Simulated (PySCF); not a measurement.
Gas-phase reaction: 2 SiCl3F + 2 F = 2 SiF2 + 3 Cl2

Computed with PySCF and rigid-rotor harmonic-oscillator thermochemistry at 1 bar. † marks an energy on the PBE0/def2-TZVP geometry and frequencies. MP2 and CCSD(T) freeze the core. Open shells (unrestricted): F (multiplicity 2, electronic degeneracy 6); the rest are closed-shell singlets. Spin-orbit splitting is ignored; it lowers the true energy and changes the entropy of F. MP2 isn't extrapolated to the basis-set limit; its ΔH°(298 K) is 499.5 kJ in def2-SVP and 423.6 kJ in def2-TZVPP. CCSD(T) isn't extrapolated to the basis-set limit; its ΔH°(298 K) is 463.4 kJ in def2-SVP and 399.4 kJ in def2-TZVPP. The harmonic model lacks anharmonicity and excited electronic states, which grow with temperature; levels with a mode under 35 cm⁻¹ are left out.

ΔH° and ΔS° at 298 K: BLYP/def2-TZVP† 210 kJ, 198 J/K; CCSD(T)/def2-TZVPP† 399 kJ, 198 J/K; MP2/def2-SVP† 500 kJ, 198 J/K.

Problem. With the heat capacities included, give log10 K (1 bar) at 600, 1000, 1600, 2000, 2500 K from BLYP/def2-TZVP†, CCSD(T)/def2-TZVPP†, MP2/def2-SVP†.

Solution. 
```tsv
T (K)	BLYP/def2-TZVP†	CCSD(T)/def2-TZVPP†	MP2/def2-SVP†
600	-8.3	-24.7	-33.4
1000	-1.4	-11.2	-16.5
1600	2.2	-3.9	-7.2
2000	3.3	-1.6	-4.2
2500	4.1	0.2	-1.9
```
